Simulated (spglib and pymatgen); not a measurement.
```cif
data_O32Rb4W8Y4
_chemical_formula_sum 'Rb4 Y4 W8 O32'
_space_group_name_H-M_alt 'C2/c'
_space_group_IT_number 15
_space_group_name_Hall '-C 2yc'
_cell_length_a 10.92555
_cell_length_b 10.67393
_cell_length_c 7.50741
_cell_angle_alpha 90.000
_cell_angle_beta 130.124
_cell_angle_gamma 90.000
loop_
_atom_site_label
_atom_site_type_symbol
_atom_site_symmetry_multiplicity
_atom_site_Wyckoff_symbol
_atom_site_fract_x
_atom_site_fract_y
_atom_site_fract_z
_atom_site_occupancy
Rb1 Rb 4 e 0.00000 0.19958 0.75000 1
Y1 Y 4 e 0.00000 0.22423 0.25000 1
W1 W 8 f 0.19416 0.49470 0.21866 1
O1 O 8 f 0.31276 0.06656 0.05954 1
O2 O 8 f 0.21801 0.15666 0.62484 1
O3 O 8 f 0.01963 0.38987 0.46650 1
O4 O 8 f 0.13092 0.08466 0.19209 1
```

Task: Do the factor-group analysis of the Γ-point phonons.

Result: Point group 2/m, 24 atoms in the primitive cell, 72 modes. Γ = 17Ag + 19Bg + 17Au + 19Bu. Acoustic: Au + 2Bu. IR active: 16Au + 17Bu. Raman active: 17Ag + 19Bg. Silent: none. (Labels as in phonopy's character tables, standard setting.)

Structure: Materials Project mp-1209133, relaxed with DFT. Worked out with spglib and pymatgen to 0.01 Å.
